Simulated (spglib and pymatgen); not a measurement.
```yaml
crystal:
  lattice:
    - [6.02424, 0.00000, 0.00000]
    - [-3.01212, 5.21714, 0.00000]
    - [0.00000, 0.00000, 4.72538]
  atoms:
    - { symbol: Hf, position: [0.66667, 0.33333, 0.25000] }
    - { symbol: Hf, position: [0.33333, 0.66667, 0.75000] }
    - { symbol: Ti, position: [0.32288, 0.16144, 0.75000] }
    - { symbol: Ti, position: [0.67712, 0.83856, 0.25000] }
    - { symbol: Ti, position: [0.16144, 0.32288, 0.25000] }
    - { symbol: Ti, position: [0.83856, 0.67712, 0.75000] }
    - { symbol: Ti, position: [0.83856, 0.16144, 0.75000] }
    - { symbol: Ti, position: [0.16144, 0.83856, 0.25000] }
```

Question: Give the reciprocal lattice vectors (with 2π) and the volume of the Brillouin zone.

Answer: rows in 1/Å:
```
1.0430  0.6022  0.0000
0.0000  1.2043  0.0000
0.0000  0.0000  1.3297
```

Zone volume 1.670 Å⁻³.

Question: Reduce the Γ-centred 6×6×6 Monkhorst–Pack mesh by symmetry and time reversal: how many points are left?

Answer: 28 of 216.

Structure: Materials Project mp-1184672, relaxed with DFT. By spglib and pymatgen, symprec 0.01 Å.
